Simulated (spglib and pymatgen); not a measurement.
Space group P2₁/c (No. 14); a = 9.2103 Å, b = 14.6156 Å, c = 12.0518 Å, α = γ = 90.00°, β = 126.49°

```csv
atom,site,symmetry,x,y,z
Cs,4e,1,0.3528,0.5806,0.1120
Cs,4e,1,0.1251,0.1896,0.4118
Cs,4e,1,0.3758,0.8753,0.0147
Al,4e,1,0.0672,0.9411,0.1587
Te,4e,1,0.1415,0.1069,0.1110
Te,4e,1,0.6496,0.3347,0.1938
Te,4e,1,0.1136,0.4422,0.2383
```

Primitive lattice vectors (Å):
```
 9.2103   0.0000   0.0000
 0.0000  14.6156   0.0000
-7.1669   0.0000   9.6893
```

Task: Compute the reciprocal basis b1, b2, b3 (a_i·b_j = 2π δ_ij).

Result: rows in 1/Å:
```
0.6822  0.0000  0.5046
0.0000  0.4299  0.0000
0.0000  0.0000  0.6485
```

Zone volume 0.1902 Å⁻³.

Task: Reduce the Γ-centred 6×4×6 Monkhorst–Pack mesh by symmetry and time reversal: how many points are left?

Result: 60 of 144.

The structure is the DFT-relaxed one (GGA, GGA+U or r2SCAN) of Materials Project entry mp-1193748. Worked out with spglib and pymatgen to 0.01 Å.
